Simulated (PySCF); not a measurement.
Gas-phase reaction: SbH₃ + 4 F₂ ⇌ SbF₅ + 3 HF

Energies from PySCF, thermal terms from the rigid-rotor harmonic-oscillator model, ideal gas at 1 bar. † marks an energy on the PBE0/def2-TZVP geometry and frequencies; other levels use their own. MP2 freezes the core. All species are closed-shell singlets. B3LYP is the form with VWN-RPA correlation. Sb: scalar-relativistic def2 core potential, no spin-orbit coupling. MP2 isn't extrapolated to the basis-set limit.

| level | ΔH°(298 K), kJ |
|---|---|
| B3LYP/def2-TZVP† | -2100 |
| BLYP/def2-TZVP† | -2006 |
| M06-2X/def2-TZVP† | (withheld) |
| MP2/def2-TZVPP† | (withheld) |
| PBE/def2-SVP | -1876 |
| PBE/def2-TZVP† | (withheld) |
| PBE0/def2-QZVP† | -2188 |
| r2SCAN/def2-TZVP† | (withheld) |
| ωB97X-V/def2-TZVP† | -2148 |

Question: Fill in the missing entries.

Answer: 
- M06-2X/def2-TZVP†, ΔH°(298 K), kJ: -2288
- MP2/def2-TZVPP†, ΔH°(298 K), kJ: -2294
- PBE/def2-TZVP†, ΔH°(298 K), kJ: -2036
- r2SCAN/def2-TZVP†, ΔH°(298 K), kJ: -2151
